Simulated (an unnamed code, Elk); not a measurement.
# NaCuPd2: X-ray structure factors from the self-consistent density, part 2 of 2

The structure of NaCuPd2 used here is made up (a known structure type with other elements) and was relaxed beforehand with PBEsol. The aim is the Fourier transform of its all-electron density, F(hkl), set beside the sum over free spherical atoms that refinements use.

Elk 11.2.3 (patched build); all-electron DFT.

So far: The structure; Ground state and structure factors; The highest occupied states alone.

The structure was built from a prototype and need not be the compound's stable phase.

### 4. Another functional

Level of this step: DFT, LDA (Perdew-Wang), all-electron APW+lo, Dirac cores, scalar-relativistic bands, static density, no spin (Elk).

The difference from free atoms is small, so it is set against the change that LDA (Perdew-Wang) makes.

Input file elk.in:

```
tasks
  0
  195

xctype
  3

spinpol
  .false.

rgkmax
  7.0

gmaxvr
  14.0

lmaxo
  7

lmaxapw
  8

swidth
  0.002

tshift
  .false.

ramdisk
  .false.

hmaxvr
  5.5

maxscl
  120

epspot
  1e-06

sppath
  './'

avec
  2.58923347358 1.49489464297 17.50128648072
  -2.58923347358 1.49489464297 17.50128648072
  0.00000000000 -2.98978928594 17.50128648072

atoms
  3
  'Pd.in'
  2
  0.2464126113 0.2464126113 0.2464126113   0.000000 0.000000 0.000000
  0.4971217693 0.4971217693 0.4971217693   0.000000 0.000000 0.000000
  'Cu.in'
  1
  0.7567034429 0.7567034429 0.7567034429   0.000000 0.000000 0.000000
  'Na.in'
  1
  1.0005288165 1.0005288165 1.0005288165   0.000000 0.000000 0.000000

ngridk
  9 9 9
```

Command:

```console
$ OMP_NUM_THREADS=4 elk
```

Numbers of over 12 decimals in the logs are rounded to 6 here.

The program printed:

```text
┌─────────────────────────┐
│ Elk code version 11.2.3 │
└─────────────────────────┘

All units are atomic (Hartree, Bohr, etc.)

┌─────────────────────────────────────────────────┐
│ Ground-state run starting from atomic densities │
└─────────────────────────────────────────────────┘

Lattice vectors :
   2.589233474       1.494894643       17.50128648
  -2.589233474       1.494894643       17.50128648
   0.000000000      -2.989789286       17.50128648

Reciprocal lattice vectors :
   1.213329229      0.7005159568      0.1196709227
[...]
muffin-tins (core leakage)
  species : 1 (Pd)
[...]
species : 2 (Cu)
   atom 1                    :    28.00290259     (  0.2483923355E-03)
  species : 3 (Na)
   atom 1                    :    10.15997345     ( -0.1555072449E-05)
 total in muffin-tins        :    128.0612983
 total calculated charge     :    131.9993120
 total charge                :    132.0000000
 error                       :   0.6880201704E-03

┌──────────────────────────────┐
│ Self-consistent loop stopped │
└──────────────────────────────┘

Warning : core states of species 2 leak from the muffin-tin :   0.2483923355E-03

Wrote STATE.OUT
[key lines of the parts left out:]
total energy                :     -11898.830975133
```

Against the first run R = 0.03 %; the largest change is -0.059 at 018.

### 5. A coarser k-mesh

About half the k-points along each axis test the sampling.

elk.in: that of step 4 with these lines changed.

```diff
@@ -5,3 +5,3 @@
 xctype
-  3
+  20
 
@@ -62,2 +62,2 @@
 ngridk
-  9 9 9
+  4 4 4
```

Command:

```console
$ OMP_NUM_THREADS=4 elk
```

The program printed:

```text
┌─────────────────────────┐
│ Elk code version 11.2.3 │
└─────────────────────────┘

All units are atomic (Hartree, Bohr, etc.)

┌─────────────────────────────────────────────────┐
│ Ground-state run starting from atomic densities │
└─────────────────────────────────────────────────┘

Lattice vectors :
   2.589233474       1.494894643       17.50128648
  -2.589233474       1.494894643       17.50128648
   0.000000000      -2.989789286       17.50128648

Reciprocal lattice vectors :
   1.213329229      0.7005159568      0.1196709227
[...]
muffin-tins (core leakage)
  species : 1 (Pd)
[...]
species : 2 (Cu)
   atom 1                    :    27.98683365     (  0.2400989347E-03)
  species : 3 (Na)
   atom 1                    :    10.16277118     ( -0.9715865668E-07)
 total in muffin-tins        :    128.0768963
 total calculated charge     :    131.9992355
 total charge                :    132.0000000
 error                       :   0.7645053337E-03

┌──────────────────────────────┐
│ Self-consistent loop stopped │
└──────────────────────────────┘

Warning : core states of species 2 leak from the muffin-tin :   0.2400989347E-03

Wrote STATE.OUT
[key lines of the parts left out:]
total energy                :     -11911.534641198
```

Against the first run R = 0.02 %; the largest change is +0.032 at 104.

### 6. Basis size

A smaller basis shows how fast F responds to it; the change is likely larger than the basis error of the first run, but doesn't show convergence.

elk.in: that of step 5 with these lines changed.

```diff
@@ -11,3 +11,3 @@
 rgkmax
-  7.0
+  5.5
 
@@ -62,2 +62,2 @@
 ngridk
-  4 4 4
+  9 9 9
```

Command:

```console
$ OMP_NUM_THREADS=4 elk
```

The program printed:

```text
┌─────────────────────────┐
│ Elk code version 11.2.3 │
└─────────────────────────┘

All units are atomic (Hartree, Bohr, etc.)

┌─────────────────────────────────────────────────┐
│ Ground-state run starting from atomic densities │
└─────────────────────────────────────────────────┘

Lattice vectors :
   2.589233474       1.494894643       17.50128648
  -2.589233474       1.494894643       17.50128648
   0.000000000      -2.989789286       17.50128648

Reciprocal lattice vectors :
   1.213329229      0.7005159568      0.1196709227
[...]
muffin-tins (core leakage)
  species : 1 (Pd)
[...]
species : 2 (Cu)
   atom 1                    :    27.93561735     (  0.2397500981E-03)
  species : 3 (Na)
   atom 1                    :    10.14740363     ( -0.9715865446E-07)
 total in muffin-tins        :    127.8701598
 total calculated charge     :    131.9994265
 total charge                :    132.0000000
 error                       :   0.5734851345E-03

┌──────────────────────────────┐
│ Self-consistent loop stopped │
└──────────────────────────────┘

Warning : core states of species 2 leak from the muffin-tin :   0.2397500981E-03

Wrote STATE.OUT
[key lines of the parts left out:]
total energy                :     -11911.358103977
```

Against the first run R = 0.03 %; the largest change is +0.103 at 110.

### 7. Settings against the effect

| run | R against the first run (%) | R against neutral atoms, low angle (%) |
| --- | --- | --- |
| PBE, rgkmax 7 | 0.00 | 0.83 |
| LDA (Perdew-Wang) | 0.03 | 0.87 |
| k-mesh 4×4×4 | 0.02 | 0.81 |
| rgkmax 5.5 | 0.03 | 0.86 |

### 8. Outcome

* R against neutral atoms, sin θ/λ < 0.3 Å⁻¹: 0.83 %
* R against neutral atoms, 0.3 to 0.82 Å⁻¹: 0.31 %

Independent neutral atoms miss the calculated amplitudes by R = 0.83 % below 0.3 Å⁻¹ and 0.31 % from there to 0.82 Å⁻¹; by shells, 0.24 % below 0.15 Å⁻¹ (2 forms), 0.86 % 0.15 to 0.3 (11 forms), 0.41 % 0.3 to 0.45 (21 forms), 0.28 % above 0.45 (112 forms). Bonding, aspherical density and the tables' own atoms all enter these figures, and the runs don't part them. The largest change of an amplitude is -1.12 electrons, at 0 0 12. R counts amplitudes alone; phases shift too. The window's part falls from 32.0 electrons at the origin to at most 2.60 between 0.45 and 0.82 Å⁻¹, where compact states inside the window still scatter. Below 0.3 Å⁻¹ the changes that finished (LDA (Perdew-Wang), k-mesh 4×4×4 and rgkmax 5.5) move F by R = 0.04 % at most, against the 0.83 % that separates it from free atoms. These runs have no spin, though d or f shells may be open. Part of the difference isn't bonding: the tables are fits to free atoms and ions calculated by other methods than this functional. Thermal motion, anomalous dispersion and extinction are left out.

[Logs are printed without paths, hosts, clocks, repeated set-up lines and the standing remarks that a program may print on its own settings, such as how far it seeks lower states.]

[Hosts, paths, dates, database ids (printed as entryN), source tags and the programs' standing remarks are cut or masked in the printed files.]
